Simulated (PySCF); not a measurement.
C$_{2}$H$_{6}$Ge (SMILES [CH3][Ge][CH3]), singlet, geometry from GFN2-xTB. Base run: PBE/6-31G, polarisability (PySCF).

The PySCF input:
```python
from pyscf import gto, scf, dft
from pyscf.prop import polarizability

mol = gto.M(
    atom='''
Ge    0.097775   -0.039805    0.519355
C     0.479801    1.414784   -0.849741
H    -0.456113    1.820344   -1.233720
H     1.035451    1.015806   -1.697481
H     1.052571    2.242458   -0.432725
C    -0.793600   -1.287033   -0.817083
H    -0.071476   -1.605559   -1.568704
H    -1.606898   -0.783166   -1.337906
H    -1.199531   -2.182630   -0.347892
''',
    basis='6-31g',
    charge=0,
    spin=0,
    verbose=3,
)

mf = dft.RKS(mol)
mf.xc = 'pbe'
mf.kernel()
alpha = mf.Polarizability().polarizability()[2, 2]
print('alpha_zz =', alpha)
```

Variants of this job, named by their change:

| change | alpha_zz (bohr³) | basis functions | core-seconds (rough) |
|---|---|---|---|
| base | 54.72 | 57 | 7 |
| finite field (a.u.) = 2e-4; conv_tol = 1e-11 | 54.72 | 57 | 7 |
| finite field (a.u.) = 2e-4; conv_tol = 1e-6 | 31.75 | 57 | 5 |
| basis = cc-pVDZ | … | … | 10 |
| basis = def2-SVPD | 68.10 | 126 | 20 |
| functional = hf | 51.94 | 57 | 0.7 |
| basis = aug-cc-pVDZ | 71.40 | 136 | 20 |
| finite field (a.u.) = 0.001; conv_tol = 1e-11 | 54.73 | 57 | 8 |
| finite field (a.u.) = 0.005; conv_tol = 1e-11 | 54.74 | 57 | 7 |
| basis = def2-SVP | 55.59 | 90 | 10 |
| finite field (a.u.) = 0.001; conv_tol = 1e-6 | 54.71 | 57 | 5 |
| finite field (a.u.) = 0.05; conv_tol = 1e-11 | 55.86 | 57 | 9 |

**Question.** Fill in the missing entries.

**Answer.** 
- basis = cc-pVDZ, alpha_zz (bohr³): 56.17
- basis = cc-pVDZ, basis functions: 85

Finite-field rows take the second difference of the energy in a field along z; a small field with loose convergence shows SCF noise divided by the square of the field, and a large one adds hyperpolarisability.
